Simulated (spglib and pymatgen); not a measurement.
Be5Co: a form to analyse

This cell was written in a non-standard basis with a shifted origin.

```yaml
crystal:
  lattice:
    - [-0.44014, -4.01697, -0.55161]
    - [2.09377, -6.61974, 1.30282]
    - [-0.65805, -4.54759, 3.48633]
  atoms:
    - { symbol: Be, position: [0.66440, 0.76455, 0.94884] }
    - { symbol: Be, position: [0.66440, 0.26683, 0.44656] }
    - { symbol: Be, position: [0.16668, 0.76455, 0.94884] }
    - { symbol: Be, position: [0.66440, 0.51569, 0.57327] }
    - { symbol: Be, position: [0.16212, 0.26683, 0.94884] }
    - { symbol: Co, position: [0.66440, 0.01569, 0.32327] }
```

### Question
Determine the space group and list the independent atoms.

### Answer
Cubic, point group -43m, Pearson symbol cF24; the primitive cell holds 6 atoms. Sites, in one of the equivalent choices of origin:

Space group F-43m (No. 216); a = b = c = 5.768 Å, α = β = γ = 90.00°

```json
[
 {"atom": "Be", "site": "4c", "symmetry": "-43m", "x": "0.2500", "y": "0.2500", "z": "0.2500"},
 {"atom": "Be", "site": "16e", "symmetry": ".3m", "x": "0.6256", "y": "0.6256", "z": "0.6256"},
 {"atom": "Co", "site": "4a", "symmetry": "-43m", "x": "0.0000", "y": "0.0000", "z": "0.0000"}
]
```

The structure is the DFT-relaxed one (GGA, GGA+U or r2SCAN) of Materials Project entry mp-1071690. Worked out with spglib and pymatgen to 0.01 Å.
